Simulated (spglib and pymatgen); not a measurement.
Ca2SnS4: one structure

```yaml
crystal:
  lattice:
    - [4.07451, -5.64800, 0.00000]
    - [4.07451, 5.64800, 0.00000]
    - [0.00000, 0.00000, 3.85809]
  atoms:
    - { symbol: Ca, position: [0.50000, 0.00000, 0.50000] }
    - { symbol: Ca, position: [0.00000, 0.50000, 0.50000] }
    - { symbol: Sn, position: [0.00000, 0.00000, 0.00000] }
    - { symbol: S, position: [0.22910, 0.77090, 0.00000] }
    - { symbol: S, position: [0.77090, 0.22910, 0.00000] }
    - { symbol: S, position: [0.21733, 0.21733, 0.50000] }
    - { symbol: S, position: [0.78267, 0.78267, 0.50000] }
```

Task: Compute the reciprocal basis b1, b2, b3 (a_i·b_j = 2π δ_ij).

Result: rows in 1/Å:
```
 0.7710  -0.5562   0.0000
 0.7710   0.5562   0.0000
 0.0000   0.0000   1.6286
```

Zone volume 1.397 Å⁻³.

Task: How many irreducible k-points remain of a Γ-centred 6×6×10 mesh, with time reversal?

Result: 78 of 360.

Coordinates from mp-866818 of the Materials Project (computed, not measured). (spglib and pymatgen; tolerance 0.01 Å.)
